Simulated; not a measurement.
C2H5S, SMILES C([CH2])S, multiplicity 2.

Geometry: B3LYP-D3(BJ)/def2-TZVP. The isomer is the one that the SMILES or the coordinates give; other isomers of the formula were not compared. Other conformers were not sampled.

Two levels are set side by side: PBE/def2-SVPD and ωB97X-V/def2-SVPD. Energy differences of separate SCF runs at the same geometry; the states with an electron removed or added have multiplicity 1 and 1. Differences are taken from unrounded values.

```json
[
 {"quantity": "vertical ionisation energy (eV)", "ωB97X-V": "8.50"}
]
```

Q: What does PBE give, and how far is it from ωB97X-V? (An estimate is asked for; the answer gives what the named calculation found.)

A: 
```json
[
 {"quantity": "vertical ionisation energy (eV)", "PBE": "8.28", "PBE minus ωB97X-V": "-0.23"}
]
```
